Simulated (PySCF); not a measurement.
SnH2FCl, SMILES [SnH2]([Cl])[F].

The structure is a stationary point at r2SCAN-D4/def2-TZVP. The def2 effective core potentials stand for the cores of Sn; spin–orbit coupling is left out.

Method: ωB97X/def2-TZVPD run with PySCF.

Symmetry labels are those of the subgroup Cs that the program uses (full group Cs).

Question: List the valence orbital energies around the gap with their symmetry. (An estimate is asked for; the answer gives what the named calculation found.)

Answer: 
| orbital | symmetry | energy (eV) |
|---|---|---|
| HOMO−7 | A' | -18.06 |
| HOMO−6 | A" | -14.29 |
| HOMO−5 | A' | -14.26 |
| HOMO−4 | A' | -14.10 |
| HOMO−3 | A" | -12.80 |
| HOMO−2 | A' | -12.65 |
| HOMO−1 | A' | -11.87 |
| HOMO | A" | -11.57 |
| LUMO | A' | 0.73 |
| LUMO+1 | A' | 0.91 |
| LUMO+2 | A' | 1.35 |
| LUMO+3 | A' | 1.83 |
